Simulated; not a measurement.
Given:

```
HfN
1.0
    3.08527     0.00000     0.00000
   -1.54264     2.67192     0.00000
    0.00000     0.00000     2.89178
Hf N
1 1
Cartesian
  0.00000   0.00000   0.00000
  1.54264   0.89064   1.44589
```

**Question.** Reduce this cell to its standard setting and name the space group.

**Answer.** Hexagonal, point group -6m2, Pearson symbol hP2; the primitive cell holds 2 atoms. Sites, in one of the equivalent choices of origin:

Space group P-6m2 (No. 187); a = b = 3.0853 Å, c = 2.8918 Å, α = β = 90.00°, γ = 120.00°

```json
[
 {"atom": "Hf", "site": "1a", "symmetry": "-6m2", "x": "0.0000", "y": "0.0000", "z": "0.0000"},
 {"atom": "N", "site": "1f", "symmetry": "-6m2", "x": "0.6667", "y": "0.3333", "z": "0.5000"}
]
```

Cell and atoms are relaxed ones (r2SCAN, not spin-polarised, no dispersion term). This is a model phase: the elements were set into a structure type, and it need not exist. By spglib and pymatgen, symprec 0.01 Å.
